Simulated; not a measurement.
Band structure of BW2 (P1, 6 atoms in the cell).

```xyz
6
Lattice="-2.7836 2.7836 2.3829 2.7836 -2.7836 2.3829 2.7836 2.7836 -2.3829" Properties=species:S:1:pos:R:3 pbc="T T T"
B      0.0285    -0.0632     1.1957
B      0.0202    -0.0438     3.6028
W      1.9425     1.0652     2.3447
W      0.9041     1.9347     0.0100
W     -1.0492     1.7593     2.3750
W      3.7212     0.9150     0.0035
```

Level of theory: LDA (PW92), default PAW files made with PBE (plane waves).

Settings: basis.ecutwfc = 30.9 Ry; kpoints.mp_grid.grid = 4 4 4; hamiltonian.xc = lda; hamiltonian.pseudopotentials = {kind: paw} (the program's default PAW files); scf.occupations.method = gaussian; scf.occupations.width = 0.01 Ry; kpoints.band_path.npoints = 8.

The starting cell comes from a database of computed structures (which also holds hypothetical and non-ambient phases and stackings), without a prior relaxation at this level. Its atoms were displaced at random from the sites of space group no. 140. Spin-orbit coupling is off. Spin polarisation is off.

Levels in eV from the Fermi level, bands 28 to 35:
| point | 28 | 29 | 30 | 31 | 32 | 33 | 34 | 35 |
|---|---|---|---|---|---|---|---|---|
| Γ | -2.57 | -1.56 | -1.19 | 0.14 | 0.71 | 0.97 | 1.32 | 2.07 |
| X | -1.98 | -1.58 | -0.58 | -0.54 | 0.18 | 0.40 | 0.79 | 2.52 |
| M | -1.96 | -1.77 | -1.45 | -0.71 | -0.31 | 0.32 | 0.65 | 1.05 |
| Z | -1.97 | -1.56 | -1.05 | -0.92 | -0.56 | 0.21 | 0.63 | 0.88 |
| P | -2.86 | -2.25 | -1.78 | -0.05 | 0.27 | 1.25 | 1.61 | 2.25 |
| N | -2.61 | -1.77 | -1.66 | 0.20 | 0.55 | 1.50 | 2.12 | 2.41 |
| Z1 | -1.97 | -1.56 | -1.05 | -0.92 | -0.56 | 0.21 | 0.63 | 0.88 |

Bands cross the Fermi level along this path, so the cell is metallic at this level.

Keys are those of the program.
